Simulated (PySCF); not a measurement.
Zn(SMe)(SiH3) (CH6SSiZn), SMILES [S]([Zn][SiH3])C. Heavy atoms are numbered as in [Zn:1]([S:2][CH3:3])[SiH3:7]. Hydrogens are named by the atom that carries them.

Coordinates come from a ωB97X-D3(BJ)/def2-SVP optimisation. The structure was generated by enumeration; whether it is a known compound was not checked. One conformer was computed; it need not be the lowest.

The numbers are results of PBE/pcSseg-1 (PySCF), not measurements.

GIAO shieldings, no solvent; atoms alike by connectivity are averaged. δ = σ(ref) − σ: ³³S against H2S (σ = 706.5 ppm); ¹³C against TMS (σ = 182.0 ppm); ¹H against TMS (σ = 31.49 ppm); ²⁹Si against TMS (σ = 335.4 ppm), references at their B3LYP-D3(BJ)/def2-TZVP geometries, non-relativistic.

**Question.** Estimate the chemical shifts. (The exact figures need the calculation; the answer reports its results.)

**Answer.** 
```
nucleus       atoms  count  δ (ppm)
-------  ----------  -----  -------
³³S              S2      1    122.1
¹³C        C3 (CH3)      1     11.7
¹H         H on Si7      3     3.48
¹H          H on C3      3     2.33
²⁹Si     Si7 (SiH3)      1   -140.2
```
